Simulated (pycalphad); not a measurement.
Computed with pycalphad from the COST 507 light-alloy database (1999), at 1 atm. The data set is of 1999 and partly superseded. Amounts are mole fractions of atoms.

Q: Give the equilibrium state of Sn-6.9Zn (at.%) at 380 K.

A: 
```
T = 380.00 K, P = 101325 Pa, N = 1 mol of atoms
G = -19489 J/mol, H = 2284 J/mol, S = 57.30 J/(mol K)  (SER reference)
chemical potentials (J/mol): Sn -19742, Zn -16084
phase             fraction      x(Sn)      x(Zn)
BCT_A5              0.9340     0.9968     0.0032
HCP_ZN              0.0660   4.77e-05     1.0000
```

Q: Give the equilibrium state of Sn-6.9Zn (at.%) at 480 K.

A: LIQUID, fraction 0.692, with 9.8 Zn at.%; BCT_A5, fraction 0.308, with 0.44 Zn at.%.

HCP_ZN is hcp (Zn); BCT_A5 is bct (Sn).
